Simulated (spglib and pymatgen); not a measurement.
Space group P6/mmm (No. 191); a = 4.2389 Å, b = 4.2389 Å, c = 4.4164 Å, α = 90.00°, β = 90.00°, γ = 120.00°

```tsv
atom	site	symmetry	x	y	z
Ca	1a	6/mmm	0.0000	0.0000	0.0000
Ga	2d	-6m2	0.3333	0.6667	0.5000
```

**Question.** List all atoms of the conventional cell.

**Answer.** 3 atoms, in fractional coordinates:

| atom | x | y | z |
|---|---|---|---|
| Ca | 0.0000 | 0.0000 | 0.0000 |
| Ga | 0.3333 | 0.6667 | 0.5000 |
| Ga | 0.6667 | 0.3333 | 0.5000 |

Coordinates from mp-992 of the Materials Project (computed, not measured). By spglib and pymatgen, symprec 0.01 Å.
